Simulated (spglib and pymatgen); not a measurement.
Space group Fm-3m (No. 225); a = b = c = 8.4173 Å, α = β = γ = 90.00°

```tsv
atom	site	symmetry	x	y	z
Rb	8c	-43m	0.2500	0.2500	0.2500
Mn	4a	m-3m	0.0000	0.0000	0.0000
Cu	4b	m-3m	0.5000	0.5000	0.5000
F	24e	4m.m	0.0000	0.0000	0.2435
```

Task: Treat the ions as point charges Rb +1, Mn +2, Cu +2, F -1: what are the Madelung potentials and the lattice sum per formula unit?

Result: Ewald energy -84.72 eV per Rb2MnCuF6 (-8174 kJ/mol). Potentials: Rb (8c) -9.21 V, Mn (4a) -22.03 V, Cu (4b) -20.38 V, F (24e) 11.03 V (zero of potential: the cell average). This is the point-charge term alone, without repulsion, polarisation or covalency.

Structure: Materials Project mp-1113808, relaxed with DFT. (spglib and pymatgen; tolerance 0.01 Å.)
